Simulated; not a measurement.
# Relaxing random alloy of the monoclinic HfO2-TiO2 line, x = 0.25 (96 atoms), part 4 of 4

How does random alloy of the monoclinic HfO2-TiO2 line, x = 0.25 (96 atoms) relax, and what do bonds, charges and levels look like afterwards?

Kohn-Sham DFT, PBE, PAW (set soft_2), plane waves.

The cell: 24 Hf, 64 O and 8 Ti. The host structure and its lattice constant were typed by rule, without a check against the phase diagram. Spin–orbit coupling is left out.

So far. Step 6 (K-mesh 3×3×3): Forces differ from those of the single point at the relaxed geometry by 0.06 meV/Å r.m.s. It took 18 s and 11 cycles; the reference's time can't be set against it, since the two runs asked for unlike analyses. Step 7 (Coarser k-mesh (Γ alone)): Forces differ from those of the single point at the relaxed geometry by 7.8 meV/Å r.m.s.; the energy by +2.4 meV/atom and the pressure by +0.033 GPa.

**8. Functional HSE06**

HSE06 mixes in a quarter of exact exchange at short range, which counters self-interaction, at a higher cost.

This step: Kohn-Sham DFT, HSE06, PAW (set soft_2), plane waves.

Contents of input.yaml:

```yaml
crystal:
  lattice:
    - [10.19226, -0.01751, -0.00186]
    - [-0.01768, 10.26337, -0.02337]
    - [-1.76118, -0.0206, 10.50202]
  atoms:
    [... the 96 atom lines of step 5 ...]
kpoints:
  mp_grid: { grid: [1, 1, 1] }
hamiltonian:
  xc: hse06
scf:
  occupations: { method: fermi_dirac, width: 0.025 }
output:
  forces: true
  stress: true
  populations: true
  dos:
    method: { smearing: { sigma: 0.08 } }
    de: 0.05
    projected: { site_lists: { Hf: [Hf], O: [O], Ti: [Ti] } }
  eigenvalues: true
```

Launch:

```bash
> dft run input.yaml --threads 6 --pin off --max-ram 102400MiB --backend cuda --events-out ev --progress --plain --runs-dir out
```

Numbers of over 12 decimals in the logs are rounded to 6 here.

What it wrote:

```text
Warning: output.stress: scf.convergence.dr2_threshold = 1e-7 eV (the SCF's general default) is looser than the 1.6e-9 eV advised for a printed stress (1e-10 eV for each atom of the cell: 96, of which 16 are counted). What an SCF threshold leaves in a stress goes as its square root, and in the free energy as the threshold itself, and one threshold admits the most on a small cell: [...]
Warning: output.stress: scf.exx.energy_threshold = 1e-6 eV is looser than the 1.6e-7 eV advised for a stress under a hybrid functional (1e-8 eV for each atom of the cell: 96, of which 16 are counted). Every SCF of the exchange loop can meet its threshold on dr2 while the loop round them stops early: [...]
exact exchange: scf.exx.singularity resolves to wigner_seitz, which cuts the screened interaction at the faces of the exchange supercell's Wigner-Seitz cell, so that each pair interacts once, at the shortest of its separations (the periodic images that this leaves out come, [...]
[...]
GPU FFT provider: cuFFT
GPU libraries: cuBLAS 13.8.2, cuFFT 12.4.0, cuSOLVER 12.3.4
Crystal: 96 atoms, lattice volume = 1098.542 Å³
Basis set: ecut = 420 eV, 21479 PW (Γ), exchange–correlation on 144×144×144 points (8 copies of the dense FFT grid, shifted against one another)
Bands: 663, of which v1, the nominal top of the filled ones, is band 552 counted from 1 (551 counted from 0)
Symmetry: 1 space group operations
[...]
k-points: 1
[...]
GPU buffer pool allocated for 373248 grid points (all kernels)
[...]
SCF iter   1: F=—  HF=-433787.216485 eV  |F-HF|=—  |Δ(HF+E_count)|=         —  Δρ=4.02e-3  dr2=2.04e-1  ethr=1.77e-3  ⟨swp⟩=6.0  Hψ=3290  notcnv=0  reapply=1
[...]
SCF iter   3: F=—  HF=-433787.226453 eV  |F-HF|=—  |Δ(HF+E_count)|=   4.93e-2  Δρ=1.43e-3  dr2=2.25e-2  ethr=1.83e-6  ⟨swp⟩=12.0  Hψ=3476  notcnv=0  defer=3
eigensolver tolerance schedule calibrated: the retry pair's looser diagonalisation under-reported the residual by θ = 0.10 (0.10/decade); ethr = c·dr2/N_el runs at the constant in force after the calibration composes with the one it found (an armed cap, an earlier calibration), c = 9.4e-2
SCF iter   4: F=—  HF=-433787.230634 eV  |F-HF|=—  |Δ(HF+E_count)|=   4.18e-3  Δρ=1.28e-3  dr2=2.22e-2  ethr=1.83e-6  ⟨swp⟩=16.0  Hψ=1638  notcnv=0  defer=1
[...]
SCF iter   6: F=-433787.228134 eV  HF=-433787.228138 eV  |F-HF|=4.15e-6  |Δ(HF+E_count)|=   2.02e-4  Δρ=1.48e-4  dr2=1.45e-4  ethr=8.05e-8  ⟨swp⟩=5.0  Hψ=1514  notcnv=0
SCF 1 stopped early in 6 iterations: F = -433787.228134 eV  dr2 = 1.45e-4
[...]
GPU FFT provider: cuFFT
GPU libraries: cuBLAS 13.8.2, cuFFT 12.4.0, cuSOLVER 12.3.4
[...]
GPU buffer pool allocated for 373248 grid points (all kernels)
[...]
Exchange kernel: α = 0.2500, screened, ω = 0.2079 Å⁻¹, Wigner–Seitz truncation, v(0) = 921.6595 eV·Å³, q-mesh 1×1×1, nearest image of the exchange supercell L = 10.19 Å, pair-density grid 54×54×54, without the augmentation charges, whose exchange is taken in its separable form (sized by the pseudopotential files, [...]
Frozen-core exchange: fock
SCF iter   1: F=—  HF=-433786.736757 eV  |F-HF|=—  |Δ(HF+E_count)|=         —  Δρ=2.21e-2  dr2=8.06e0  ethr=1.31e-7  ⟨swp⟩=8.0  Hψ=4412  notcnv=0  reapply=1
[...]
SCF iter   8: F=—  HF=-433784.371055 eV  |F-HF|=—  |Δ(HF+E_count)|=   2.34e-4  Δρ=1.44e-4  dr2=2.88e-4  ethr=9.90e-8  ⟨swp⟩=3.0  Hψ=1350  notcnv=0
SCF iter   9: F=-433784.371008 eV  HF=-433784.371039 eV  |F-HF|=3.05e-5  |Δ(HF+E_count)|=   1.64e-5  Δρ=5.61e-5  dr2=1.77e-4  ethr=1.26e-8  ⟨swp⟩=3.0  Hψ=1466  notcnv=0
SCF 2 stopped early in 9 iterations: F = -433784.371008 eV  dr2 = 1.77e-4
  Residual-converged pass: ⟨swp⟩=4.0  Hψ=1944  notcnv=0  max |occ|·‖R‖ = 4.5e-6 eV (tolerance 6.7e-6 eV)  dr2=1.78e-4  dr2_onsite=3.43e-6  max |Δocc| = 0.0e0
[...]
hybrid outer 1: dexx = +6.766e-1 eV, tail = 1.30e-2 eV
GPU FFT provider: cuFFT
GPU libraries: cuBLAS 13.8.2, cuFFT 12.4.0, cuSOLVER 12.3.4
GPU buffer pool allocated for 373248 grid points (all kernels)
[...]
Frozen-core exchange: fock
SCF iter   1: F=—  HF=-433784.342668 eV  |F-HF|=—  |Δ(HF+E_count)|=         —  Δρ=1.76e-4  dr2=3.03e-4  ethr=5.91e-6  ⟨swp⟩=9.0  Hψ=1362  notcnv=0
[...]
SCF iter   8: F=—  HF=-433784.342775 eV  |F-HF|=—  |Δ(HF+E_count)|=   1.27e-7  Δρ=2.27e-6  dr2=6.98e-8  ethr=7.63e-12 (applied; sched 1.00e-12)  ⟨swp⟩=6.0  Hψ=1412  notcnv=0
SCF iter   9: F=-433784.342775 eV  HF=-433784.342775 eV  |F-HF|=6.52e-9  |Δ(HF+E_count)|=   1.40e-8  Δρ=9.44e-7  dr2=7.89e-9  ethr=1.48e-11 (applied; sched 1.00e-12)  ⟨swp⟩=3.0  Hψ=1295  notcnv=0
SCF 3 converged in 9 iterations: F = -433784.342775 eV  dr2 = 7.89e-9
[...]
hybrid outer 2: dexx = +8.204e-5 eV, tail = 1.52e-6 eV, Δε = 9.29e-3 eV (about 2.26e-4 eV left of the loop's levels), ΔF = 2.06e-2 eV/Å (tail 3.65e-3)
GPU FFT provider: cuFFT
GPU libraries: cuBLAS 13.8.2, cuFFT 12.4.0, cuSOLVER 12.3.4
GPU buffer pool allocated for 373248 grid points (all kernels)
[...]
Frozen-core exchange: fock
SCF iter   1: F=—  HF=-433784.342766 eV  |F-HF|=—  |Δ(HF+E_count)|=         —  Δρ=3.37e-6  dr2=1.39e-7  ethr=6.90e-10  ⟨swp⟩=20.0  Hψ=2583  notcnv=1  reapply=1
[...]
SCF iter   3: F=-433784.342766 eV  HF=-433784.342766 eV  |F-HF|=4.19e-9  |Δ(HF+E_count)|=   4.34e-8  Δρ=8.70e-7  dr2=5.46e-9  ethr=7.91e-12 (applied; sched 1.17e-12)  ⟨swp⟩=4.0  Hψ=1337  notcnv=0  defer=28
SCF 4 converged in 3 iterations: F = -433784.342766 eV  dr2 = 5.46e-9
[...]
hybrid SCF converged: 3 outer / 21 inner (+6 warm-up), last move |dexx| = 5.12e-8 eV, tail = 1.66e-8 eV
Stability not checked: this state was not tested for a lower state beside it, because the functional holds exact exchange (a hybrid, or Hartree-Fock), whose exchange loop this test does not read (fock_operator; see scf.lower_state_search)
Free energy (F): -433784.342766 eV
Frozen-core exchange: fock
[...]
Internal energy: -433784.342766 eV  (E = F + TS)
E sigma→0 (E₀):  -433784.342766 eV
Fermi energy:    13.739762 eV
[...]
Σ components = -433784.342766   (vs F -433784.342766, Δ=0.00e0)
--- Forces (eV/Å), atoms counted from 1 ---
  atom   1  Hf    -0.17327530     0.02489401    -0.13884680
  atom   2  Hf     0.16265727     0.01487380     0.10574924
  atom   3  Hf     0.13309372    -0.03802659     0.08787270
  atom   4  Hf    -0.12676422     0.05619675    -0.13288596
[...]
atom  96  O      0.10982062     0.01121292    -0.01734594
  max |Σ_I F_I| component: 3.91e-5 eV/Å
--- Stress (GPa, compression-positive) ---
       -6.181647       0.001597      -0.290354
        0.001597      -6.188197      -0.036879
       -0.290354      -0.036879      -6.003521
  P = ⅓ Tr σ = -6.1245 GPa (-61.245 kbar)
--- Band table (eV) ---
[...]
--- Löwdin populations: 96 sites ---
  site symbol       q [e]
     0     Hf     24.4269
     1     Hf     24.4240
     2     Hf     24.4387
[...]
95      O      6.7556
  spilling = 0.003068 (of n_electrons = 1104.000000)
```

Run time: 55 s. Hardware: 1 × NVIDIA H100 80GB HBM3 with 6 threads of AMD EPYC 7R13 (Zen 3), shared host; peak memory 5.1 GiB.

That memory is the host's; the program planned up to 5.5 GiB on the GPU.

The program notes that the exchange threshold is loose for the stress and the SCF threshold is loose for the stress.

Geometry and reference: those of the coarser k-mesh.

Forces differ from the reference by 116 meV/Å r.m.s.; the pressure by -6.2 GPa and the gap by +1.6 eV. It took 11 times the reference's time.

Numbers from this run:

| Item | Value |
| --- | --- |
| free energy | -433784.3428 eV |
| free energy per atom | -4518.5869 eV/atom |
| SCF cycles | 27 |
| pressure | -6.124 GPa |
| r.m.s. force component | 0.1179 eV/Å |
| longest force | 0.4007 eV/Å |
| Fermi energy | 13.74 eV |
| gap (highest filled to lowest empty level) | 4.253 eV |
| spilling of the projection | 0.003068 |

Length of the force by element and coordination:

| element | coordination | atoms | mean length of the force (eV/Å) | spread | least | most |
| --- | --- | --- | --- | --- | --- | --- |
| Hf | all | 24 | 0.178 | 0.0299 | 0.121 | 0.230 |
| O | all | 64 | 0.179 | 0.0695 | 0.0808 | 0.333 |
| O | 3 | 32 | 0.197 | 0.0827 | 0.0808 | 0.333 |
| O | 4 | 32 | 0.161 | 0.0469 | 0.097 | 0.286 |
| Ti | all | 8 | 0.323 | 0.0578 | 0.223 | 0.401 |

Löwdin charges by element and coordination (they lack the spilled electrons, 0.035 e an atom on average):

| element | coordination | atoms | mean charge (e) | spread | least | most |
| --- | --- | --- | --- | --- | --- | --- |
| Hf | all | 24 | 1.57 | 0.0091 | 1.55 | 1.58 |
| O | all | 64 | -0.731 | 0.029 | -0.779 | -0.678 |
| O | 3 | 32 | -0.703 | 0.0108 | -0.725 | -0.678 |
| O | 4 | 32 | -0.758 | 0.0097 | -0.779 | -0.745 |
| Ti | all | 8 | 1.57 | 0.0066 | 1.55 | 1.57 |

Density of states as counts of states in windows of 1 eV (from the Fermi level), total and the larger projections:

| from (eV) | to (eV) | total | O p | Hf d | Ti d |
| --- | --- | --- | --- | --- | --- |
| -14 | -9 | 0.0 | 0.0 | 0.0 | 0.0 |
| -9 | -8 | 0.1 | 0.1 | 0.0 | 0.0 |
| -8 | -7 | 23.5 | 16.8 | 3.9 | 0.8 |
| -7 | -6 | 86.8 | 63.4 | 14.3 | 5.0 |
| -6 | -5 | 64.3 | 50.3 | 7.4 | 3.0 |
| -5 | -4 | 72.1 | 60.7 | 5.8 | 2.7 |
| -4 | -3 | 86.0 | 76.4 | 4.8 | 2.3 |
| -3 | -2 | 51.1 | 47.8 | 1.4 | 0.7 |
| -2 | 2 | 0.0 | 0.0 | 0.0 | 0.0 |
| 2 | 3 | 30.6 | 3.0 | 1.7 | 25.0 |
| 3 | 4 | 26.2 | 3.4 | 3.9 | 17.2 |
| 4 | 5 | 47.1 | 6.1 | 24.9 | 12.5 |

Between -26 and -14 eV lie 464 more states.

The stored curve holds about 848 of the 1104 electrons; the rest, give or take the few that broadening carries across the Fermi level, lie in deeper levels below its range.

The levels nearest the highest filled one (over half full), pooled over k-points and spins:

| level less the highest filled one (eV) | occupation |
| --- | --- |
| -0.395 | 2 |
| -0.387 | 2 |
| -0.271 | 2 |
| -0.122 | 2 |
| -0.0947 | 2 |
| 0 | 2 |
| 4.25 | 0 |
| 4.42 | 0 |
| 4.48 | 0 |
| 4.56 | 0 |
| 4.60 | 0 |
| 4.63 | 0 |

**9. Functional r2SCAN (500 eV)**

The meta-GGA r2SCAN uses the kinetic energy density as well as the density and its gradient. Besides, the cutoff goes from 420 to 500 eV.

This step: Kohn-Sham DFT, r2SCAN, PAW (set soft_2), plane waves.

input.yaml, as its differences from that of step 8:

```diff
@@ -8,5 +8,5 @@
 kpoints:
-  mp_grid: { grid: [1, 1, 1] }
+  mp_grid: { grid: [2, 2, 2] }
 hamiltonian:
-  xc: hse06
+  xc: r2scan
 scf:
```

What it wrote:

```text
[...]
GPU FFT provider: cuFFT
GPU libraries: cuBLAS 13.8.2, cuFFT 12.4.0, cuSOLVER 12.3.4
Crystal: 96 atoms, lattice volume = 1098.542 Å³
Basis set: ecut = 500 eV, 27907 PW (Γ), exchange–correlation on 300×300×320 points (64 copies of the dense FFT grid, shifted against one another)
Bands: 663, of which v1, the nominal top of the filled ones, is band 552 counted from 1 (551 counted from 0)
Symmetry: 1 space group operations
[...]
k-points: 8
[...]
GPU buffer pool allocated for 450000 grid points (all kernels)
[...]
SCF iter   1: F=—  HF=-434200.822754 eV  |F-HF|=—  |Δ(HF+E_count)|=         —  Δρ=1.68e-2  dr2=3.91e0  dr2_τ=6.29e0  ethr=1.77e-3  ⟨swp⟩=6.0  Hψ=16291  notcnv=0  defer=651
[...]
SCF iter  10: F=—  HF=-434201.960141 eV  |F-HF|=—  |Δ(HF+E_count)|=   3.79e-7  Δρ=5.67e-6  dr2=3.85e-7  dr2_τ=3.96e-8  ethr=3.27e-10  ⟨swp⟩=2.0  Hψ=8520  notcnv=0  defer=832
SCF iter  11: F=-434201.960141 eV  HF=-434201.960141 eV  |F-HF|=5.52e-8  |Δ(HF+E_count)|=   3.15e-8  Δρ=2.99e-6  dr2=9.06e-8  dr2_τ=1.63e-8  ethr=9.06e-12  ⟨swp⟩=10.0  Hψ=23549  notcnv=0
SCF 1 converged in 11 iterations: F = -434201.960141 eV  dr2 = 9.06e-8
[...]
SCF converged after 11 iterations
Free energy (F): -434201.960141 eV
[...]
Internal energy: -434201.960141 eV  (E = F + TS)
E sigma→0 (E₀):  -434201.960141 eV
Fermi energy:    13.791655 eV
[...]
Σ components = -434201.960141   (vs F -434201.960141, Δ=0.00e0)
--- Forces (eV/Å), atoms counted from 1 ---
  atom   1  Hf    -0.08882927     0.00584586    -0.05516556
  atom   2  Hf     0.08431972     0.00548087     0.04365436
  atom   3  Hf     0.06940562    -0.01992867     0.03027899
  atom   4  Hf    -0.06240977     0.02534123    -0.05989066
[...]
atom  96  O      0.05666170     0.00502895    -0.02643566
  max |Σ_I F_I| component: 1.11e-4 eV/Å
--- Stress (GPa, compression-positive) ---
       -5.542422       0.009449      -0.093371
        0.009449      -5.544263      -0.007250
       -0.093371      -0.007250      -5.367108
  P = ⅓ Tr σ = -5.4846 GPa (-54.846 kbar)
--- Band table (eV; the first three rows and the last of 8) ---
[...]
--- Löwdin populations: 96 sites ---
  site symbol       q [e]
     0     Hf     24.4815
     1     Hf     24.4787
     2     Hf     24.4947
[...]
95      O      6.7331
  spilling = 0.002796 (of n_electrons = 1104.000000)
```

Elapsed: 14 s, on 1 × NVIDIA H100 80GB HBM3 with 6 threads; peak memory 3.4 GiB; 27 s of CPU time.

That memory is the host's; the program planned up to 21.8 GiB on the GPU.

Geometry and reference: those of the single point at the relaxed geometry.

Forces differ from those of the single point at the relaxed geometry by 45 meV/Å r.m.s.; the pressure by -5.5 GPa and the gap by +0.35 eV.

**10. Functional PBEsol**

PBEsol restores the gradient expansion of exchange for slowly varying densities and usually gives shorter bonds in solids than PBE.

This step: Kohn-Sham DFT, PBEsol, PAW (set soft_2), plane waves.

input.yaml, as its differences from that of step 9:

```diff
@@ -10,3 +10,3 @@
 hamiltonian:
-  xc: r2scan
+  xc: pbesol
 scf:
```

What it wrote:

```text
[...]
GPU FFT provider: cuFFT
GPU libraries: cuBLAS 13.8.2, cuFFT 12.4.0, cuSOLVER 12.3.4
Crystal: 96 atoms, lattice volume = 1098.542 Å³
Basis set: ecut = 420 eV, 21479 PW (Γ), exchange–correlation on 144×144×144 points (8 copies of the dense FFT grid, shifted against one another)
Bands: 663, of which v1, the nominal top of the filled ones, is band 552 counted from 1 (551 counted from 0)
Symmetry: 1 space group operations
[...]
k-points: 8
[...]
GPU buffer pool allocated for 373248 grid points (all kernels)
[...]
SCF iter   1: F=—  HF=-430203.463139 eV  |F-HF|=—  |Δ(HF+E_count)|=         —  Δρ=1.94e-2  dr2=3.52e0  ethr=1.77e-3  ⟨swp⟩=5.0  Hψ=15969  notcnv=0  defer=600
[...]
SCF iter  11: F=—  HF=-430202.630143 eV  |F-HF|=—  |Δ(HF+E_count)|=   1.74e-7  Δρ=4.45e-6  dr2=2.51e-7  ethr=9.06e-12  ⟨swp⟩=10.0  Hψ=23275  notcnv=0
SCF iter  12: F=-430202.630143 eV  HF=-430202.630143 eV  |F-HF|=1.66e-8  |Δ(HF+E_count)|=   2.53e-8  Δρ=2.00e-6  dr2=4.88e-8  ethr=9.06e-12  ⟨swp⟩=2.0  Hψ=16463  notcnv=0
SCF 1 converged in 12 iterations: F = -430202.630143 eV  dr2 = 4.88e-8
[...]
SCF converged after 12 iterations
Free energy (F): -430202.630143 eV
[...]
Internal energy: -430202.630143 eV  (E = F + TS)
E sigma→0 (E₀):  -430202.630143 eV
Fermi energy:    13.832248 eV
[...]
Σ components = -430202.630143   (vs F -430202.630143, Δ=0.00e0)
--- Forces (eV/Å), atoms counted from 1 ---
  atom   1  Hf    -0.01657601     0.05409024    -0.04009695
  atom   2  Hf     0.01131133     0.05076792     0.04080491
  atom   3  Hf     0.02234763    -0.07400346     0.01966017
  atom   4  Hf     0.00047185    -0.04443015    -0.03652231
[...]
atom  96  O      0.07366939     0.00340048    -0.00929752
  max |Σ_I F_I| component: 3.08e-5 eV/Å
--- Stress (GPa, compression-positive) ---
       -7.166157       0.001138      -0.384396
        0.001138      -7.075024      -0.023299
       -0.384396      -0.023299      -7.138608
  P = ⅓ Tr σ = -7.1266 GPa (-71.266 kbar)
--- Band table (eV; the first three rows and the last of 8) ---
[...]
--- Löwdin populations: 96 sites ---
  site symbol       q [e]
     0     Hf     24.6108
     1     Hf     24.6074
     2     Hf     24.6230
[...]
95      O      6.6687
  spilling = 0.002784 (of n_electrons = 1104.000000)
```

It took 11 s on 1 × NVIDIA H100 80GB HBM3 with 6 threads; peak memory 2.9 GiB.

That memory is the host's; the program planned up to 19.9 GiB on the GPU.

Geometry and reference: those of the single point at the relaxed geometry.

Forces differ from those of the single point at the relaxed geometry by 42 meV/Å r.m.s.; the pressure by -7.2 GPa and the gap by -0.024 eV.

**11. All settings compared**

Differences are against the single point at the relaxed geometry (Kohn-Sham DFT, PBE, PAW (set soft_2), plane waves), whose r.m.s. force component is 0.00191 eV/Å. Energies are set beside the reference only for runs with its functional, potentials and electron count. Times are for 1 × NVIDIA H100 80GB HBM3 with 6 threads of AMD EPYC 7R13 (Zen 3), shared host. The reference's time includes grids, which some other runs skip.

| run | Δ force, r.m.s. (meV/Å) | Δ energy (meV/atom) | Δ pressure (GPa) | Δ gap (eV) | cycles | time | host memory (GiB) | planned on the GPU (GiB) |
| --- | --- | --- | --- | --- | --- | --- | --- | --- |
| reference | - | - | - | - | 11 | 12 s | 2.9 | 20 |
| k-mesh 3×3×3 | 0.06 | -0.0077 | -1.0e-4 | 0 | 11 | 18 s | 3.0 | 32 |
| coarser k-mesh (Γ alone) | 7.84 | 2.42 | 0.033 | 0.0019 | 11 | 5 s | 1.2 | 4.5 |
| functional r2SCAN (500 eV) | 45.4 | - | -5.51 | 0.347 | 11 | 14 s | 3.4 | 22 |
| functional PBEsol | 42.2 | - | -7.15 | -0.0243 | 12 | 11 s | 2.9 | 20 |

**12. Summary of results**

```json
{"energy change in the relaxation": "-45.88 meV/atom", "r.m.s. displacement": "0.127 Å", "largest displacement": "0.342 Å", "free energy per atom": "-4518.6180 eV/atom", "density": "8.602 g/cm³", "pressure": "0.02385 GPa", "r.m.s. force component": "0.00191 eV/Å", "gap (highest filled to lowest empty level)": "2.699 eV", "wall time of the 8 DFT runs": "2.7 min"}
```

Relaxation lowers the energy by 45.9 meV/atom and moves atoms by 0.13 Å r.m.s.; the r.m.s. force component goes from 0.71 to 0.0019 eV/Å. Displacements are taken in the final cell, so they leave out its strain. By the final cutoffs no bond was broken or made. The cell grew by 1.9 % in volume. From the first step to the last the energy fell by 4.404 eV, across changes of basis, and the largest move was 0.34 Å (O48). The O-Hf bonds go from 2.125 Å (spread 0.078) to 2.156 Å (spread 0.086). With the cutoffs above, all Hf atoms have 7, 50 % of O atoms have 3 and as many 4 and all Ti atoms have 7 bonded neighbours. The highest filled and lowest empty levels differ by 2.70 eV (on the run's k-points); a semilocal functional tends to put such gaps too low.

Among the changes of functional, dispersion, potentials or spin set against this reference, functional r2SCAN (500 eV) moves the forces most, by 45 meV/Å r.m.s.

[Logs are printed without paths, hosts, clocks, repeated set-up lines and the standing remarks that a program may print on its own settings, such as how far it seeks lower states.]

[Hosts, paths, dates, database ids (printed as entryN), source tags and the programs' standing remarks are cut or masked in the printed files.]
